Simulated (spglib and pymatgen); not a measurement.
```cif
data_Ba12O36Re3Sc3W3
_chemical_formula_sum 'Ba12 Sc3 Re3 W3 O36'
_space_group_name_H-M_alt 'R3m :H'
_space_group_IT_number 160
_space_group_name_Hall 'R 3 -2"'
_cell_length_a 5.84648
_cell_length_b 5.84648
_cell_length_c 28.33444
_cell_angle_alpha 90.000
_cell_angle_beta 90.000
_cell_angle_gamma 120.000
loop_
_atom_site_label
_atom_site_type_symbol
_atom_site_symmetry_multiplicity
_atom_site_Wyckoff_symbol
_atom_site_fract_x
_atom_site_fract_y
_atom_site_fract_z
_atom_site_occupancy
Ba1 Ba 3 a 0.00000 0.00000 0.70810 1
Ba2 Ba 3 a 0.00000 0.00000 0.28933 1
Ba3 Ba 3 a 0.00000 0.00000 0.86900 1
Ba4 Ba 3 a 0.00000 0.00000 0.13473 1
Sc1 Sc 3 a 0.00000 0.00000 0.99840 1
Re1 Re 3 a 0.00000 0.00000 0.41957 1
W1 W 3 a 0.00000 0.00000 0.57937 1
O1 O 9 b 0.17357 0.34713 0.21203 1
O2 O 9 b 0.02347 0.51173 0.12023 1
O3 O 9 b 0.17632 0.35263 0.04383 1
O4 O 9 b 0.01227 0.50613 0.29113 1
```

### Question
Which lines does a powder of this crystal give with Ag Kα radiation (λ = 0.560885 Å)?

### Answer
Simulated powder pattern, Ag Kα, λ = 0.560885 Å (kinematic, ideal powder, no thermal factors, no anomalous dispersion; the 30 strongest lines at most, above 1 %, up to 2θ = 30°):

| 2θ (°) | I/Imax (%) | hkl |
|---|---|---|
| 6.45 | 15 | (1 0 -1 1) |
| 6.81 | 9.0 | (0006) |
| 7.81 | 13 | (1 0 -1 4) |
| 10.18 | 100 | (1 0 -1 7) |
| 11.01 | 90 | (1 1 -2 0) |
| 12.96 | 9.9 | (1 1 -2 6) |
| 13.51 | 5.5 | (0 2 -2 4) |
| 14.03 | 9.1 | (0 1 -1 11) |
| 15.02 | 56 | (0 2 -2 7) |
| 17.09 | 4.5 | (0 2 -2 10) |
| 17.16 | 18 | (0 1 -1 14) |
| 17.87 | 5.5 | (2 0 -2 11) |
| 18.66 | 41 | (2 1 -3 7) |
| 19.13 | 21 | (3 0 -3 0) |
| 20.41 | 4.8 | (0 1 -1 17) |
| 20.44 | 13 | (2 0 -2 14) |
| 21.04 | 7.3 | (1 2 -3 11) |
| 22.12 | 21 | (2 2 -4 0) |
| 23.24 | 6.4 | (2 0 -2 17) |
| 23.27 | 16 | (1 2 -3 14) |
| 23.35 | 7.5 | (1 1 -2 18) |
| 24.41 | 19 | (1 3 -4 7) |
| 25.79 | 4.9 | (1 2 -3 17) |
| 26.47 | 4.7 | (1 1 -2 21) |
| 26.85 | 9.6 | (4 0 -4 7) |
| 28.14 | 8.5 | (3 1 -4 14) |
| 28.20 | 4.2 | (3 0 -3 18)+(0 3 -3 18) |
| 29.09 | 11 | (3 2 -5 7) |
| 29.41 | 12 | (4 1 -5 0) |
| 29.69 | 7.7 | (1 1 -2 24)+(4 0 -4 13) |

The structure is the DFT-relaxed one (GGA, GGA+U or r2SCAN) of Materials Project entry mp-1228167. Worked out with spglib and pymatgen to 0.01 Å.
